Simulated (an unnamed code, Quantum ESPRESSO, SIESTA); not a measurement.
**One structure in several programs: LaPdO₄ (P1, 6 atoms in the cell)**

Self-consistent single point.

```
LaPdO4
1.0
    1.92884     1.11362     6.00427
   -1.92884     1.11362     6.00427
    0.00000    -2.22723     6.00427
La Pd O
1 1 4
Direct
  0.99996   0.99892   0.99809
  0.47987   0.52028   0.50575
  0.59930   0.62371   0.60976
  0.40435   0.37298   0.39104
  0.14275   0.17442   0.14603
  0.87378   0.80970   0.84933
```

Shared settings, as the unnamed code writes them: kpoints.mp_grid.grid = 6 6 6; scf.occupations.method = gaussian; scf.occupations.width = 0.272 eV. Potentials and cutoffs stand in the table.

| code | model | pressure (GPa) | largest force (eV/Å) | cutoff |
|---|---|---|---|---|
| unnamed code | PBEsol, PAW files made with PBE | -6.51 | 1.550 | 420 eV |
| SIESTA | GGA PBEsol, numerical atomic orbitals TZP, PseudoDojo PBEsol standard norm-conserving potentials (rewritten from UPF to PSML) | -3.76 | 1.620 | grid 350 Ry |
| Quantum ESPRESSO | PBEsol, GBRV 1.5 ultrasoft (PBESOL) pseudopotentials | -5.03 | 1.616 | 40 Ry |

Size of the force on each atom (eV/Å): Sizes of forces hide their directions.

| code | La1 | Pd2 | O3 | O4 | O5 | O6 |
|---|---|---|---|---|---|---|
| unnamed code | 0.374 | 1.550 | 0.374 | 0.610 | 0.432 | 0.704 |
| SIESTA | 0.371 | 1.620 | 0.468 | 0.715 | 0.352 | 0.758 |
| Quantum ESPRESSO | 0.376 | 1.616 | 0.512 | 0.592 | 0.429 | 0.768 |

On the unnamed code's run: spin polarisation is off; with an odd number of electrons in the cell that forces a metal, and a magnetic state may lie lower.

The spread over the programs that give each value: pressure within 2.75 GPa; largest force within 0.070 eV/Å.

SIESTA uses small atom-centred bases, whose incompleteness enters pressures, forces and empty levels differently from a plane-wave cutoff. The unnamed code's pressure is given at a fixed set of plane waves, as the other plane-wave codes print theirs; with its correction for the finite basis it is -6.11 GPa (the shift of 0.40 GPa shows how far the cutoff is from converged). In the pressure, SIESTA (by 2.01) lies more than 1 GPa from the median of the plane-wave programs. In the force vectors, SIESTA (by 0.137) lies more than 0.08 eV/Å from the median of the plane-wave programs.

On the base mesh (5 5 5) the same programs gave: the unnamed code pressure -6.81 GPa; Quantum ESPRESSO pressure -5.34 GPa; SIESTA pressure -4.03 GPa.

The values differ from the base mesh's, so the mesh still matters here: the table compares the programs at equal settings.

The starting cell comes from a database of computed structures (which also holds hypothetical and non-ambient phases and stackings), without a prior relaxation at this level. Its atoms were displaced at random from the sites of space group no. 166.

Left out of this page: CP2K (on another mesh).

Keys are those of the unnamed code.
